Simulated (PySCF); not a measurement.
Gas-phase reaction: 2 BHCl2 + Cl2 → 2 BCl3 + 2 H

Computed with PySCF and rigid-rotor harmonic-oscillator thermochemistry at 1 bar. † marks an energy on the PBE0/def2-TZVP geometry and frequencies. MP2 and CCSD(T) freeze the core. Open shells (unrestricted): H (multiplicity 2); the rest are closed-shell singlets. MP2 isn't extrapolated to the basis-set limit. CCSD(T) isn't extrapolated to the basis-set limit.

HF/def2-TZVP† gives ΔH°(298 K) = 41 kJ.

Question: What do CCSD(T)/def2-TZVPP†, LDA/def2-TZVP†, MP2/def2-SVP† give?

Answer: CCSD(T)/def2-TZVPP†: 119 kJ; LDA/def2-TZVP†: 128 kJ; MP2/def2-SVP†: 17 kJ. For scale, ΔH°(298 K) is 41 kJ at this level, 120 kJ at ωB97M-V/def2-TZVP†, and runs from 17 to 390 kJ over the 20 levels computed.
